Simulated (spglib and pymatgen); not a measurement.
Space group P2₁/c (No. 14); a = 6.3334 Å, b = 7.3978 Å, c = 10.0505 Å, α = γ = 90.00°, β = 112.62°

```
atom  site  symmetry       x       y       z
----  ----  --------  ------  ------  ------
Tl      4e         1  0.3112  0.1534  0.0815
Pt      2c        -1  0.0000  0.0000  0.5000
C       4e         1  0.2778  0.6585  0.0657
C       4e         1  0.0072  0.5018  0.2004
N       4e         1  0.0154  0.4936  0.3186
N       4e         1  0.5688  0.2616  0.3936
```

**Question.** Expand the sites to the full conventional cell.

**Answer.** 22 atoms, in fractional coordinates:

```
atom       x       y       z
----  ------  ------  ------
Tl    0.3112  0.1534  0.0815
Tl    0.3112  0.3466  0.5815
Tl    0.6888  0.6534  0.4185
Tl    0.6888  0.8466  0.9185
Pt    0.0000  0.0000  0.5000
Pt    0.0000  0.5000  0.0000
C     0.2778  0.6585  0.0657
C     0.2778  0.8415  0.5657
C     0.7222  0.1585  0.4343
C     0.7222  0.3415  0.9343
C     0.0072  0.5018  0.2004
C     0.0072  0.9982  0.7004
C     0.9928  0.0018  0.2996
C     0.9928  0.4982  0.7996
N     0.0154  0.0064  0.8186
N     0.0154  0.4936  0.3186
N     0.9846  0.5064  0.6814
N     0.9846  0.9936  0.1814
N     0.4312  0.7384  0.6064
N     0.4312  0.7616  0.1064
N     0.5688  0.2384  0.8936
N     0.5688  0.2616  0.3936
```

The structure is the DFT-relaxed one (GGA, GGA+U or r2SCAN) of Materials Project entry mp-621092. By spglib and pymatgen, symprec 0.01 Å.
